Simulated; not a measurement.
Several starts with the same atoms were relaxed. Be2(CH3)4. Multiplicity 1 throughout.

The numbers are results of PBE-D3(BJ)/def2-TZVP, restricted, not measurements.

```
                               start                                                                                                                      first stationary point                                                                                                              final structure  point group  ΔE (kcal/mol)
-  ---------------------------------  ------------------------------------------------------------------------------------------------------------------------------------------  ---------------------------------------------------------------------------------------------------------------------------  -----------  -------------
A          two monomers face to face                                                                                                         minimum of the loosely bound pieces                                                                                                                   same bonds           C2           18.8
B  two intended bridges, planar ring  first-order saddle (C2h; mode on H; against the end: sorted bond angles differing by up to 17°; Be–C–Be–C torsions 0/180° against 24/158°)  network as at the start; three-dimensional, 18 bonds (2 Be with 3 neighbours, 2 C with 4 neighbours, 2 C with 5 neighbours)          C2v            0.0
C       two intended bridges, folded                                                                                                                                     minimum  network as at the start; three-dimensional, 18 bonds (2 Be with 3 neighbours, 2 C with 4 neighbours, 2 C with 5 neighbours)          C2v            0.0
```

A symmetric start tends to keep its symmetry and may stop on a saddle point; such points were followed down their imaginary modes. ΔE is the electronic energy of the final structure above the lowest one found. Bonds are judged by distance (1.2 times the sum of covalent radii, 1.32 for bridging hydrogen, 1.5 where pieces are held stiffly; atoms across a flat four-ring of two O, N, S or halogen bridges, and doubly bridged s-block atoms, are not joined). These are local relaxations, not a global search.
A: Distances between the pieces and their soft modes are only loosely converged.
